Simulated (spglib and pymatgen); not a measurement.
## TmAgGe in P-62m

```cif
data_Ag3Ge3Tm3
_chemical_formula_sum 'Tm3 Ag3 Ge3'
_space_group_name_H-M_alt 'P-62m'
_space_group_IT_number 189
_space_group_name_Hall 'P -6 -2'
_cell_length_a 7.04890
_cell_length_b 7.04890
_cell_length_c 4.15545
_cell_angle_alpha 90.000
_cell_angle_beta 90.000
_cell_angle_gamma 120.000
loop_
_atom_site_label
_atom_site_type_symbol
_atom_site_symmetry_multiplicity
_atom_site_Wyckoff_symbol
_atom_site_fract_x
_atom_site_fract_y
_atom_site_fract_z
_atom_site_occupancy
Tm1 Tm 3 g 0.41644 0.41644 0.50000 1
Ag1 Ag 3 f 0.00000 0.25181 0.00000 1
Ge1 Ge 2 c 0.33333 0.66667 0.00000 1
Ge2 Ge 1 b 0.00000 0.00000 0.50000 1
```

**Question.** What layers does a cut along (110) meet, and what is the surface unit cell?

**Answer.** Surface mesh 4.155 Å × 12.209 Å, angle 90.0°, area 50.73 Å². The stacking repeats (up to a lateral shift) every 3.524 Å. Layers (atoms within 0.1 Å grouped), per mesh:

| layer | height (Å) | atoms | gap to next (Å) |
|---|---|---|---|
| 1 | 0.00 | Ag2 | 0.86 |
| 2 | 0.86 | Ag | 0.31 |
| 3 | 1.17 | Tm2 | 0.88 |
| 4 | 2.05 | Tm | 0.59 |
| 5 | 2.64 | Ge3 | 0.89 |

The structure is the DFT-relaxed one (GGA, GGA+U or r2SCAN) of Materials Project entry mp-1078772. (spglib and pymatgen; tolerance 0.01 Å.)
